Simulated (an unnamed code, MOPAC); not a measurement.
Bond stretch in SeH (cation, charge +1), lowest singlet found (which spin is the ground state isn't settled by this scan).

- AM1, restricted, heats of formation (MOPAC)
- NEVPT4(SD) = FIC NEVPT4(SD) on CASSCF(6,5)/cc-pVTZ, cores with 3d frozen (unnamed code)
- CASSCF(6,5)/cc-pVTZ (unnamed code)

Energies are in kcal/mol, each relative to the lowest point of its own curve between 1.27 and 1.81 Å, where full CI is lowest.

| R / Å | AM1 | NEVPT4(SD) | CASSCF(6,5) |
|---|---|---|---|
| 1.08 | 20.9 | 82.6 | 84.5 |
| 1.17 | 8.4 | 42.1 | 43.6 |
| 1.27 | … | 16.5 | 17.6 |
| 1.32 | … | 9.0 | 9.9 |
| 1.38 | 0.0 | 3.4 | 4.0 |
| 1.44 | 0.8 | 0.6 | 0.9 |
| 1.49 | … | 0.0 | 0.0 |
| 1.53 | 3.5 | 0.3 | 0.1 |
| 1.58 | 5.7 | 1.6 | 1.1 |
| 1.62 | 7.8 | 3.2 | 2.5 |
| 1.71 | 13.5 | 8.0 | 6.8 |
| 1.81 | 21.1 | … | … |
| 1.92 | 30.8 | 22.5 | 20.2 |
| 2.05 | 43.0 | 32.0 | 29.0 |
| 2.20 | 56.8 | 42.4 | 38.6 |
| 2.44 | 76.0 | 56.6 | 51.4 |
| 2.68 | 91.7 | 67.2 | 60.8 |
| 2.99 | … | 76.0 | 68.4 |
| 3.34 | 117.2 | 81.1 | 72.7 |
| 3.79 | 124.8 | 83.6 | 74.7 |
| 4.36 | 129.5 | 84.4 | 75.4 |

Q: Complete the blanks.

A: 
- 1.27, AM1: 1.7
- 1.32, AM1: 0.3
- 1.49, AM1: 2.1
- 1.81, NEVPT4(SD): 14.6
- 1.81, CASSCF(6,5): 12.8
- 2.99, AM1: 106.5

The scan ran from 1.08 to 5.12 Å; beyond the distances shown full CI changes its symmetry label. The restricted form behind AM1 keeps the bonding electrons paired and can't separate into open-shell fragments.
